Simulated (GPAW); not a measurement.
Band structure of MgGa5 (R32, 6 atoms in the cell).

```
MgGa5
1.0
    2.60788     1.50566     4.83326
   -2.60788     1.50566     4.83326
    0.00000    -3.01132     4.83326
Mg Ga
1 5
Direct
  0.50000   0.50000   0.50000
  0.00000   0.66288   0.33712
  0.33712   0.00000   0.66288
  0.66288   0.33712   0.00000
  0.84258   0.84258   0.84258
  0.15742   0.15742   0.15742
```

Computed with PBEsol, GPAW PAW datasets PBEsol (made by gpaw-setup) (plane waves; GPAW).

Settings: mode = pw; ecut = 850 eV; xc = PBEsol; kpts = 5 5 5; mesh shift (steps) = 0 0 0; occupations.name = methfessel-paxton; occupations.width = 0.2 eV; occupations.order = 0; nbands = -10; convergence.density = 1e-05 e/electron; symmetry.symmorphic = false; symmetry.tolerance = 0.0005; maxiter = 120; bandpath_npoints = 40.

The starting cell comes from a database of computed structures (which also holds hypothetical and non-ambient phases and stackings), without a prior relaxation at this level. Its lattice was rescaled by a random factor within 2.5 % of one.

Levels in eV from the Fermi level, bands 9 to 16:
| point | 9 | 10 | 11 | 12 | 13 | 14 | 15 | 16 |
|---|---|---|---|---|---|---|---|---|
| Γ | -3.21 | -2.96 | -1.88 | -1.52 | -1.52 | -0.72 | -0.72 | -0.58 |
| L | -4.18 | -3.15 | -2.90 | -1.97 | 0.26 | 0.34 | 2.31 | 2.53 |
| Z | -3.70 | -2.00 | -1.95 | -1.95 | 0.87 | 0.87 | 1.08 | 2.05 |
| F | -5.04 | -4.16 | 0.96 | 1.13 | 1.14 | 2.23 | 3.00 | 3.01 |
| P1 | -4.32 | -3.10 | -0.78 | -0.03 | 0.93 | 1.31 | 1.96 | 3.38 |
| P | -4.32 | -3.10 | -0.78 | -0.03 | 0.93 | 1.31 | 1.96 | 3.38 |

Bands cross the Fermi level along this path, so the cell is metallic at this level.
